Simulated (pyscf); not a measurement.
•HC=CH₂ + HF → •H₂C–CH₂–F (insertion; doublet surface; F–H broken, C–F, C–H formed). Single points on ωB97X-D3(BJ)/def2-SVP structures (PySCF, gas phase). Correlated levels are frozen-core, on RHF or UHF. ΔMP2 is the change of the MP2 total energy from the triple- to the quadruple-zeta basis. Energies in kcal/mol from the separated reactants.

```json
[
 {"level": "ωB97X-D3(BJ)/def2-TZVP", "barrier": "14.3", "reaction energy": "-29.6"},
 {"level": "B3LYP-D3(BJ)/def2-TZVP", "barrier": "10.8", "reaction energy": "-26.6"},
 {"level": "PBE0-D3(BJ)/def2-TZVP", "barrier": "12.9", "reaction energy": "-30.0"},
 {"level": "ωB97M-D3(BJ)/def2-TZVP", "barrier": "15.5", "reaction energy": "-26.9"},
 {"level": "HF/def2-TZVP", "barrier": "25.1", "reaction energy": "-23.5"},
 {"level": "CCSD/def2-TZVPP", "barrier": "23.9", "reaction energy": "-23.9"},
 {"level": "CCSD(T)/def2-TZVPP + ΔMP2(QZVPP)", "barrier": "[?]", "reaction energy": "[?]"}
]
```

Fill in the missing entries.


- CCSD(T)/def2-TZVPP + ΔMP2(QZVPP), barrier: 23.4
- CCSD(T)/def2-TZVPP + ΔMP2(QZVPP), reaction energy: -23.2

On the reactant side the descent ends in a complex, 4.3 kcal/mol under the separated species and 18.6 kcal/mol under the saddle at ωB97X-D3(BJ)/def2-TZVP. One saddle was located; it need not be the lowest between these sides. The CCSD(T) − MP2 part came from the unnamed code, without density fitting, on the same reference. A UHF reference is spin-contaminated (<S²> up to 0.96), which harms MP2 most.
